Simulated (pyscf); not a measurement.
Optimised with ωB97X-D3(BJ)/def2-SVP in PySCF.

Estimate by transition-state theory the rate constant of `[BH2][NH][GeH3]` + `[NH3]` → `[NH2][GeH3]` + `[BH2][NH2]` (singlet surface; B–N, H–N broken, H–N, B–N formed) at 298 K, with ωB97M-D3(BJ)/def2-TZVP energies (ideal gas, 1 atm, RRHO with modes under 100 cm⁻¹ raised to 100, one conformer, R ln 2 for chiral ones without a mode under 150 cm⁻¹; no tunnelling).

The electronic barrier is 12.7 kcal/mol and the thermal terms add +10.6, so ΔG‡ = 23.3 kcal/mol. With k_BT/h = 6.21e+12 s⁻¹ and RT = 0.592 kcal/mol, and a volume of 4.06e-20 cm³ per molecule at 1 atm, k = 2.3e-24 cm³ molecule⁻¹ s⁻¹. Wigner's tunnelling factor for 1484i cm⁻¹ would be 3.14, likely too low at so high a frequency. A shift of 1 kcal/mol in the barrier changes k by a factor 5.4. On the reactant side the descent ends in an adduct with a B–N contact, 7.7 kcal/mol under the separated species and 20.1 kcal/mol under the saddle at ωB97X-D3(BJ)/def2-TZVP. On the product side the descent ends in an adduct with a B–N contact, 6.1 kcal/mol under the separated species and 17.8 kcal/mol under the saddle at ωB97X-D3(BJ)/def2-TZVP. What is counted as formed (B–N) is already present as a longer contact in the reactant adduct; forming that adduct is a step of its own. What is counted as broken (B–N) persists as a longer contact in the product adduct; parting that adduct is a step of its own. This is the saddle that the search found; another between the same sides may lie lower. Elements up to Kr have no core potential and no relativistic terms here.
